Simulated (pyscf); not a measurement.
Optimised with ωB97X-D3(BJ)/def2-SVP in PySCF.

**Question.** PBE/def2-TZVP puts the barrier of `[OH][Sn]([OH])([OH])[OH]` + `[SiH4]` -> `[OH][SnH]([OH])[OH]` + `[OH][SiH3]` (four-centre exchange; singlet surface; O–Sn, H–Si broken, H–Sn, O–Si formed) at 9.5 kcal/mol and the reaction energy at -12.4 kcal/mol, from the separated reactants. What do r²SCAN/def2-TZVP, M06-2X/def2-TZVP, ωB97M-D3(BJ)/def2-TZVP give on the same structures?

**Answer.** r²SCAN: ΔE‡ = 7.5 kcal/mol, ΔE = -13.5 kcal/mol; M06-2X: ΔE‡ = 9.2 kcal/mol, ΔE = -13.2 kcal/mol; ωB97M-D3(BJ): ΔE‡ = 10.1 kcal/mol, ΔE = -14.9 kcal/mol. PBE's barrier lies among them. Its reaction energy lies over all of them, by 0.8 to 2.5 kcal/mol. On the product side the descent ends in an adduct with a O–Sn contact (not fully relaxed), 10.2 kcal/mol under the separated species and 30.9 kcal/mol under the saddle at ωB97X-D3(BJ)/def2-TZVP. What is counted as broken (O–Sn) persists as a longer contact in the product adduct; parting that adduct is a step of its own. At ωB97X-D3(BJ)/def2-TZVP the barrier from the zero used here is 7.3 kcal/mol. One saddle was located; it need not be the lowest between these sides. Elements past Kr carry the def2 core potentials, without spin-orbit coupling.
